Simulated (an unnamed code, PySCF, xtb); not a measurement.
Breaking a bond: NaH, singlet.

- RKS-B3LYP/3-21G = restricted B3LYP/3-21G in PySCF
- GFN1-xTB (xtb)
- RKS-LDA (SVWN5)/6-31G* = PySCF with restricted LDA (SVWN5)/6-31G*, spherical d
- FCI = unnamed code with full CI/cc-pVTZ, frozen core

Energies relative to the lowest point of each curve near equilibrium, in mEh; the last columns give the difference from FCI:

```csv
R / Å,RKS-B3LYP/3-21G,GFN1-xTB,RKS-LDA (SVWN5)/6-31G*,FCI,RKS-B3LYP/3-21G − FCI,GFN1-xTB − FCI,RKS-LDA (SVWN5)/6-31G* − FCI
1.41,34.7,15.2,33.9,41.3,-6.6,-26.1,-7.4
1.53,17.2,4.7,16.3,20.7,-3.5,-16.0,-4.4
1.63,8.3,1.1,7.4,10.1,-1.9,-9.1,-2.7
1.67,5.8,0.4,5.0,7.2,-1.4,-6.8,-2.2
1.74,2.6,0.0,2.1,3.5,-0.8,-3.5,-1.4
1.81,0.8,0.4,0.5,1.2,-0.4,-0.9,-0.7
1.89,0.0,1.4,0.0,0.1,-0.1,1.4,-0.1
1.92,0.0,2.0,0.1,0.0,0.0,2.0,0.1
2.00,0.7,3.9,1.1,0.5,0.3,3.5,0.7
2.08,2.2,6.3,2.9,1.7,0.5,4.6,1.1
2.23,6.7,12.0,7.6,5.8,1.0,6.3,1.8
2.37,12.2,18.2,13.0,10.7,1.5,7.5,2.3
2.58,21.5,28.2,22.1,19.2,2.3,9.0,2.9
2.84,33.6,41.6,33.4,30.0,3.6,11.6,3.4
3.12,46.2,57.1,45.0,40.8,5.4,16.2,4.2
3.45,59.7,76.2,57.1,51.4,8.3,24.8,5.7
3.74,69.9,93.2,66.2,58.3,11.6,34.9,7.9
4.23,84.2,120.3,78.7,65.2,19.0,55.1,13.5
4.65,93.7,140.4,86.7,67.8,25.8,72.6,18.9
5.17,102.7,159.9,94.0,69.1,33.6,90.8,24.9
5.64,108.9,172.2,98.7,69.5,39.4,102.7,29.2
6.65,117.4,—,104.5,69.7,47.6,—,34.8
7.61,121.3,—,106.8,69.8,51.5,—,37.0
```

RKS-B3LYP/3-21G is furthest from FCI at 7.61 (51.5 mEh, above); its mean absolute difference over the points is 11.6 mEh.

GFN1-xTB is furthest from FCI at 5.64 (102.7 mEh, above); its mean absolute difference over the points is 24.1 mEh.

RKS-LDA (SVWN5)/6-31G* is furthest from FCI at 7.61 (37.0 mEh, above); its mean absolute difference over the points is 9.0 mEh.

Dashes: no converged value, or the column stops at the first point that the program doubted or that broke a chosen test of continuity, which isn't proof of a fault.

The restricted form behind RKS-B3LYP/3-21G, RKS-LDA (SVWN5)/6-31G* keeps the bonding electrons paired and can't separate into open-shell fragments.
